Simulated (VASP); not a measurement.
# Ni2N: structure and properties in VASP, part 2 of 2

Aim: relax Ni2N, then compute properties on the relaxed cell. The cell is invented: other elements were put on sites of a known structure type. It may not be a known or stable phase.

VASP 6.6.1, plane waves and PAW; the level of theory is named at each step.

Still holding for the runs below: The magnetic state follows from one typed start and may not be the lowest. The k-mesh is coarse for a metal.

So far. Step 5 (Band structure (PBEsol + D3(BJ) + U)): Of the bands kept, 1 crosses the Fermi level on this path. Step 6 (Total and projected DOS (PBEsol + D3(BJ) + U)): The finer mesh and the other smearing move the Fermi level by +0.01 eV from the 8×8×5 run, a small shift, which tests the Fermi level alone. Of the states within 0.3 eV of the Fermi level, the largest shares in the PAW spheres are Ni d 61 % and N p 18 %. The rest lies in smaller channels or between the spheres.

### Step 7. Band structure (r2SCAN + U)

This step: r2SCAN, DFT+U (Ni d 4.5 eV), spin-polarised from an antiferromagnetic start; plane waves and PAW (Ni, N); invented cell (VASP 6.6.1).

The mesh alone shows little of the dispersion and can miss band extrema, so KPOINTS_OPT adds a path through the symmetry points after the self-consistent cycle. r2SCAN adds the kinetic-energy density, costs more than a GGA and is run with LASPH.

INCAR reads:

```
SYSTEM = Ni2N
PREC = Accurate
ENCUT = 520
EDIFF = 1E-06
NELM = 100
ISMEAR = 0
SIGMA = 0.05
LREAL = .FALSE.
ALGO = Normal
METAGGA = R2SCAN
LASPH = .TRUE.
ISPIN = 2
MAGMOM = 0.539 -0.539 0
LDAU = .TRUE.
LDAUTYPE = 2
LDAUL = 2 -1
LDAUU = 4.5 0
LDAUJ = 0 0
LDAUPRINT = 1
LMAXMIX = 4
LORBIT = 11
LWAVE = .FALSE.
LCHARG = .FALSE.
```

POSCAR reads:

```
Ni2N
1.0
    2.7464493590      0.0000000000      0.0000000000
   -1.3732246795      2.3784949187      0.0000000000
    0.0000000000      0.0000000000      3.9377165014
Ni N
2 1
Direct
    0.6666666700      0.3333333300      0.7423674599
    0.3333333300      0.6666666700      0.2576325401
    0.0000000000      0.0000000000      0.0000000000
```

KPOINTS reads:

```
Automatic mesh
0
Gamma
8 8 5
0 0 0
```

KPOINTS_OPT reads:

```
Line mode
16
Line-mode
Reciprocal
  0.00000000   0.00000000   0.00000000 GAMMA
  0.50000000   0.00000000   0.00000000 M

  0.50000000   0.00000000   0.00000000 M
  0.33333333   0.33333333   0.00000000 K

  0.33333333   0.33333333   0.00000000 K
  0.00000000   0.00000000   0.00000000 GAMMA

  0.00000000   0.00000000   0.00000000 GAMMA
  0.00000000   0.00000000   0.50000000 A

  0.00000000   0.00000000   0.50000000 A
  0.50000000   0.00000000   0.50000000 L

  0.50000000   0.00000000   0.50000000 L
  0.33333333   0.33333333   0.50000000 H

  0.33333333   0.33333333   0.50000000 H
  0.00000000   0.00000000   0.50000000 A

  0.50000000   0.00000000   0.50000000 L
  0.50000000   0.00000000   0.00000000 M

  0.33333333   0.33333333   0.00000000 K
  0.33333333   0.33333333   0.50000000 H
```

The projector-augmented-wave data sets are Ni and N (PBE family, release 64).

Command:

```sh
> mpirun -np 1 vasp_std
```

Wall time 5.7 min (1 MPI rank of AMD EPYC 7R43, shared host); peak memory 0.15 GiB.

At this level the cell is under a pressure of 27.0 GPa, so at these settings it is away from equilibrium.

Numbers from this step:

```yaml
scf_cycles: 19
irreducible_k_points: 40
free_energy_toten: -27.67 eV
energy_at_zero_smearing: -27.67 eV
fermi_energy: 10.14 eV
pressure: 27.05 GPa
```

Spin moment in the PAW sphere by atom:

```
atom  spin moment in the PAW sphere (μB)
 Ni1                                1.00
 Ni2                               -1.00
  N3                                0.00
```

Both spin channels agree. The electronic bands at the labelled points (eV, zero at the Fermi level; # counts the bands kept):

```
          point     #9    #10    #11    #12   #13
              Γ  -3.68  -2.14  -2.13  -0.99  3.32
0.47 of the way  -2.99  -1.85  -0.98  -0.45  2.17
              M  -2.06  -1.75  -1.71   0.00  1.78
0.53 of the way  -2.25  -2.07  -1.64  -0.29  2.00
              K  -2.36  -2.13  -1.56  -0.83  2.35
0.47 of the way  -2.73  -2.12  -0.78   0.19  2.02
              Γ  -3.68  -2.14  -2.13  -0.99  3.32
0.47 of the way  -3.53  -1.87  -1.87   0.47  3.10
              A  -3.34  -1.56  -1.56   2.13  2.81
0.47 of the way  -3.10  -2.24  -1.83   0.96  2.81
              L  -2.77  -1.87  -1.73  -0.92  2.73
0.53 of the way  -2.60  -2.20  -1.27  -0.66  2.01
              H  -2.43  -1.97  -1.09  -0.63  1.88
0.47 of the way  -3.06  -2.31  -1.99   0.67  2.18
              A  -3.34  -1.56  -1.56   2.13  2.81
      jump to L  -2.77  -1.87  -1.73  -0.92  2.73
0.47 of the way  -2.36  -1.82  -1.79  -0.48  2.32
              M  -2.06  -1.75  -1.71   0.00  1.78
      jump to K  -2.36  -2.13  -1.56  -0.83  2.35
0.47 of the way  -2.37  -2.09  -1.32  -0.76  2.12
              H  -2.43  -1.97  -1.09  -0.63  1.88
```

Of the projections kept (Ni, N), the largest for each band there; the rest of the weight can lie on other orbitals:

```
point       #9      #10      #11      #12      #13
    Γ  Ni 0.99  Ni 0.80  Ni 0.80  Ni 0.71  Ni 0.67
    M  Ni 0.92  Ni 0.87  Ni 0.75  Ni 0.83  Ni 0.85
    K  Ni 0.89  Ni 0.86  Ni 0.80  Ni 0.99  Ni 0.87
    Γ  Ni 0.99  Ni 0.80  Ni 0.80  Ni 0.71  Ni 0.67
    A  Ni 0.99  Ni 0.83  Ni 0.83   N 0.54  Ni 0.64
    L  Ni 0.97  Ni 0.85  Ni 0.81  Ni 0.94  Ni 0.79
```

Force by atom:

```
atom  x (eV/Å)  y (eV/Å)  z (eV/Å)   size
 Ni1     0.000     0.000    -0.452  0.452
 Ni2     0.000     0.000     0.452  0.452
  N3     0.000     0.000     0.000  0.000
```

There is no gap at this level.

### Step 8. Elastic constants (PBEsol + D3(BJ) + U)

This step: PBEsol with D3(BJ), DFT+U (Ni d 4.5 eV), spin-polarised from an antiferromagnetic start; plane waves and PAW (Ni, N); invented cell (VASP 6.6.1).

IBRION = 6 with ISIF = 3 strains the cell both ways at fixed fractional positions, and adds the ions' share afterwards from the force constants. Stress converges slowly with the basis, so the cutoff is raised.

INCAR reads:

```
SYSTEM = Ni2N
PREC = Accurate
ENCUT = 560
EDIFF = 1E-07
NELM = 100
ISMEAR = 0
SIGMA = 0.05
LREAL = .FALSE.
ALGO = Normal
GGA = PS
IVDW = 12
ISPIN = 2
MAGMOM = 0.539 -0.539 0
LDAU = .TRUE.
LDAUTYPE = 2
LDAUL = 2 -1
LDAUU = 4.5 0
LDAUJ = 0 0
LDAUPRINT = 1
LASPH = .TRUE.
LMAXMIX = 4
LORBIT = 11
LWAVE = .FALSE.
LCHARG = .FALSE.
IBRION = 6
NFREE = 2
POTIM = 0.015
ISIF = 3
NSW = 1
```

POSCAR is that of step 7.

KPOINTS is that of step 7.

Command:

```sh
> mpirun -np 1 vasp_std
```

Wall time 59 s (1 MPI rank).

The run ended with an error.

VASP's message: “RE_READ_KPOINTS: the new IBZ does not contain all k-points of the original IBZ.”. No number of this run is used.

### Step 9. Zone-centre phonons (PBEsol + D3(BJ) + U)

Zone-centre modes test whether the atoms sit at a minimum within this cell. IBRION = 6 takes the force constants from differences of forces between displaced cells, so the forces must be tight.

INCAR: that of step 8 with these lines changed.

```diff
@@ -2,4 +2,4 @@
 PREC = Accurate
-ENCUT = 560
-EDIFF = 1E-07
+ENCUT = 520
+EDIFF = 1E-08
 NELM = 100
@@ -27,3 +27,3 @@
 POTIM = 0.015
-ISIF = 3
+ISIF = 2
 NSW = 1
```

POSCAR is that of step 8.

KPOINTS is that of step 8.

Command:

```sh
> mpirun -np 1 vasp_std
```

Elapsed: 8.1 min, on 1 MPI rank; peak memory 0.26 GiB.

The last energy, forces, stress and levels in OUTCAR belong to the last displaced cell, not to the cell of POSCAR.

This step gave:

- pressure of the cell: 0.03610 GPa
- largest force of the cell: 1.60e-6 eV/Å

Modes at Γ, with each element's share of the kinetic energy (negative means imaginary):

```
mode  frequency (cm⁻¹)  symmetry  Ni %  N %
   1              -5.0  acoustic    90   10
   2              -0.1  acoustic    89   11
   3              -0.1  acoustic    89   11
   4             204.1        Eg   100    0
   5             204.1        Eg   100    0
   6             326.4       A1g   100    0
   7             457.3       A2u    10   90
   8             518.1        Eu    11   89
   9             518.1        Eu    11   89
```

Displacements in mode 5 (204.1 cm⁻¹), the largest set to 1:
```
Ni1  0.00 -1.00  0.00
Ni2  0.00  1.00  0.00
N3   0.00  0.00  0.00
```

Displacements in mode 9 (518.1 cm⁻¹), the largest set to 1:
```
Ni1  0.00 -0.12  0.00
Ni2  0.00 -0.12  0.00
N3   0.00  1.00  0.00
```

The three acoustic modes lie within 5.0 cm⁻¹ of zero, and all others are real. By the characters of their eigenvectors the optical modes sort into (cm⁻¹) Raman active: Eg 204, A1g 326; infrared active: A2u 457, Eu 518. With a centre of inversion no mode is active in both.

### Step 10. A single point (PBEsol + D3(BJ) + U), changed input

A single point gives energy, forces and stress at these settings. Some settings are moved from the usual, to see what they do.

INCAR reads:

```
SYSTEM = Ni2N
PREC = Accurate
ENCUT = 800
EDIFF = 1E-06
NELM = 100
ISMEAR = 0
SIGMA = 0.05
LREAL = .FALSE.
ALGO = Fast
GGA = PS
IVDW = 12
ISPIN = 2
MAGMOM = 0.539 -0.539 0
LDAU = .TRUE.
LDAUTYPE = 2
LDAUL = 2 -1
LDAUU = 4.5 0
LDAUJ = 0 0
LDAUPRINT = 1
LASPH = .TRUE.
LMAXMIX = 4
LORBIT = 11
LWAVE = .FALSE.
LCHARG = .FALSE.
ISIF = 2
AMIX = 0.2
BMIX = 1E-04
AMIX_MAG = 0.8
BMIX_MAG = 1E-04
```

POSCAR is that of step 9.

KPOINTS is that of step 9.

Command:

```sh
> mpirun -np 1 vasp_std
```

Run time: 91 s. Hardware: 1 MPI rank; peak memory 0.2 GiB.

ALGO, AMIX, BMIX, AMIX_MAG and BMIX_MAG act on the way to self-consistency or on speed; a fully converged result doesn't depend on them, though slow mixing can meet EDIFF with the stress still off.

Numbers from this step:

```
free energy (TOTEN)     : -16.15 eV
energy at zero smearing : -16.15 eV
Fermi energy            : 9.929 eV
pressure                : 0.07147 GPa
```

Spin moment in the PAW sphere by atom:

```
atom  spin moment in the PAW sphere (μB)
 Ni1                               0.539
 Ni2                              -0.539
  N3                               0.000
```

The pressure is 0.07 GPa and the largest force 0.004 eV/Å.

### Step 11. What came out

| Quantity | Value |
| --- | --- |
| relaxed volume | 8.574 Å³/atom |
| relaxed conventional cell a, b, c | 2.746, 2.746, 3.938 Å; angles 90.0, 90.0, 120.0° |
| space group after relaxing, within 0.02 Å | P-3m1 (No. 164) |
| moment of the cell (12×12×7 mesh) | 0 μB |
| largest site moment (12×12×7 mesh) | 0.534 μB on Ni1 |
| band gap | none, a metal |
| DOS at the Fermi level | 1.36 states/eV/cell |
| band gap (r2SCAN + U) | none, a metal |
| highest zone-centre mode | 518 cm⁻¹ |

**Reading.** With PBEsol + D3(BJ) + U, Ni2N relaxes to 8.574 Å³/atom in space group P-3m1, comes out as a metal and keeps moments of up to 0.534 μB (12×12×7 mesh). Not obtained: elastic constants (PBEsol + D3(BJ) + U), because the run crashed. Band structure (PBEsol + D3(BJ) + U): Of the bands kept, 1 crosses the Fermi level on this path. Band structure (r2SCAN + U): Of the bands kept, 1 crosses the Fermi level on this path. Zone-centre phonons (PBEsol + D3(BJ) + U): The highest mode in this list at Γ, 518.1 cm⁻¹, is mostly motion of N (89 % of the kinetic energy). The other levels ran on the cell relaxed with PBEsol + D3(BJ) + U, and without spin-orbit coupling unless named. The k-sampling is coarse for a metal, so the Fermi level, moments, pressures and the shape of the cell carry errors. Only the typed magnetic starts were tried, so the magnetic ground state may differ and with it the other results. Modes at Γ alone can't show that the crystal is stable at other wave vectors. No search among competing phases was made. All values are for a static lattice at zero temperature.

[Lines on the potential files, build, host, timing and source positions are cut from VASP's logs without a mark.]

[Logs are printed without paths, hosts, clocks, repeated set-up lines and the standing remarks that a program may print on its own settings, such as how far it seeks lower states.]

[Hosts, paths, dates, database ids (printed as entryN), source tags and the programs' standing remarks are cut or masked in the printed files.]

[A measured line is paired with the nearest computed mode of its activity, which favours agreement.]

[In band tables of VASP the shares of atoms and orbitals are scaled to a sum of 1 inside the atoms' spheres.]
